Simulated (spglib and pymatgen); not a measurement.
```yaml
crystal:
  lattice:
    - [-5.60148, 5.60148, 7.14569]
    - [5.60148, -5.60148, 7.14569]
    - [5.60148, 5.60148, -7.14569]
  atoms:
    - { symbol: Re, position: [0.69055, 0.52915, 0.07486] }
    - { symbol: Re, position: [0.47085, 0.54571, 0.16140] }
    - { symbol: Re, position: [0.45429, 0.61569, 0.92514] }
    - { symbol: Re, position: [0.38431, 0.30945, 0.83860] }
    - { symbol: Te, position: [0.66998, 0.78619, 0.24999] }
    - { symbol: Te, position: [0.21381, 0.46380, 0.88379] }
    - { symbol: Te, position: [0.53620, 0.41999, 0.75001] }
    - { symbol: Te, position: [0.58001, 0.33002, 0.11621] }
    - { symbol: Te, position: [0.89949, 0.40410, 0.05069] }
    - { symbol: Te, position: [0.59590, 0.64659, 0.49539] }
    - { symbol: Te, position: [0.35341, 0.84880, 0.94931] }
    - { symbol: Te, position: [0.15120, 0.10051, 0.50461] }
    - { symbol: Cl, position: [0.92557, 0.60727, 0.34808] }
    - { symbol: Cl, position: [0.39273, 0.74081, 0.31830] }
    - { symbol: Cl, position: [0.25919, 0.57749, 0.65192] }
    - { symbol: Cl, position: [0.42251, 0.07443, 0.68170] }
    - { symbol: Cl, position: [0.89061, 0.67655, 0.07512] }
    - { symbol: Cl, position: [0.32345, 0.39857, 0.21406] }
    - { symbol: Cl, position: [0.60143, 0.81549, 0.92488] }
    - { symbol: Cl, position: [0.18451, 0.10939, 0.78594] }
    - { symbol: Cl, position: [0.82054, 0.26075, 0.75893] }
    - { symbol: Cl, position: [0.73925, 0.49818, 0.55979] }
    - { symbol: Cl, position: [0.50182, 0.06161, 0.24107] }
    - { symbol: Cl, position: [0.93839, 0.17946, 0.44021] }
    - { symbol: Cl, position: [0.85642, 0.18667, 0.06273] }
    - { symbol: Cl, position: [0.81333, 0.87606, 0.66975] }
    - { symbol: Cl, position: [0.12394, 0.79369, 0.93727] }
    - { symbol: Cl, position: [0.20631, 0.14358, 0.33025] }
```

Task: What is the symmetry of this crystal? Give space group, standard cell and sites.

Result: Tetragonal, point group -4, Pearson symbol tI56; the primitive cell holds 28 atoms. Sites, in one of the equivalent choices of origin:

Space group I-4 (No. 82); a = b = 11.2030 Å, c = 14.2914 Å, α = β = γ = 90.00°

```
atom  site  symmetry       x       y       z
----  ----  --------  ------  ------  ------
Re      8g         1  0.1181  0.0433  0.4276
Te      8g         1  0.1831  0.0669  0.6031
Te      8g         1  0.2730  0.2224  0.3735
Cl      8g         1  0.4851  0.1668  0.0924
Cl      8g         1  0.1446  0.0695  0.2540
Cl      8g         1  0.1594  0.4004  0.3388
Cl      8g         1  0.1338  0.1965  0.0098
```

The structure is the DFT-relaxed one (GGA, GGA+U or r2SCAN) of Materials Project entry mp-1193652. By spglib and pymatgen, symprec 0.01 Å.
